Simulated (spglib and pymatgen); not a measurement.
```cif
data_CDy2N2O2
_chemical_formula_sum 'Dy2 C1 N2 O2'
_space_group_name_H-M_alt 'P-3m1'
_space_group_IT_number 164
_space_group_name_Hall '-P 3 2"'
_cell_length_a 3.73689
_cell_length_b 3.73689
_cell_length_c 8.20138
_cell_angle_alpha 90.000
_cell_angle_beta 90.000
_cell_angle_gamma 120.000
loop_
_atom_site_label
_atom_site_type_symbol
_atom_site_symmetry_multiplicity
_atom_site_Wyckoff_symbol
_atom_site_fract_x
_atom_site_fract_y
_atom_site_fract_z
_atom_site_occupancy
Dy1 Dy 2 d 0.66667 0.33333 0.17705 1
C1 C 1 b 0.00000 0.00000 0.50000 1
N1 N 2 c 0.00000 0.00000 0.34929 1
O1 O 2 d 0.33333 0.66667 0.10281 1
```

Do the factor-group analysis of the Γ-point phonons.

Point group -3m, 7 atoms in the primitive cell, 21 modes. Γ = 3A1g + 3Eg + 4A2u + 4Eu. Acoustic: A2u + Eu. IR active: 3A2u + 3Eu. Raman active: 3A1g + 3Eg. Silent: none. (Labels as in phonopy's character tables, standard setting.)

Coordinates from mp-13038 of the Materials Project (computed, not measured). (spglib and pymatgen; tolerance 0.01 Å.)
